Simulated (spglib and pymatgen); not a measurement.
Simulated powder pattern, Co Kα, λ = 1.79026 Å (kinematic, ideal powder, no thermal factors, no anomalous dispersion; the 14 strongest lines at most, above 1 %, up to 2θ = 90°):

| 2θ (°) | I/Imax (%) |
|---|---|
| 33.31 | 100 |
| 47.83 | 87 |
| 59.54 | 25 |
| 69.96 | 14 |
| 79.73 | 32 |
| 89.20 | 30 |

**Question.** Which structure gives this pattern?
A) LiAg, Pm-3m (No. 221), a = b = c = 3.1227 Å, α = β = γ = 90.00°
B) Ag2S, P2₁/m (No. 11), a = 4.2218 Å, b = 7.4048 Å, c = 4.2336 Å, α = γ = 90.00°, β = 111.80°
C) LiAg3, I4/mmm (No. 139), a = b = 4.0438 Å, c = 8.1006 Å, α = β = γ = 90.00°
D) LiBr, Fm-3m (No. 225), a = b = c = 5.4454 Å, α = β = γ = 90.00°

**Answer.** A, LiAg, Pm-3m (No. 221), a = b = c = 3.1227 Å, α = β = γ = 90.00°

Other candidates: Ag2S, DFT-relaxed, Materials Project mp-556225; LiBr, DFT-relaxed, Materials Project mp-23259; LiAg3, DFT-relaxed, Materials Project mp-862716.

The structure is the DFT-relaxed one (GGA, GGA+U or r2SCAN) of Materials Project entry mp-2426. (spglib and pymatgen; tolerance 0.01 Å.)
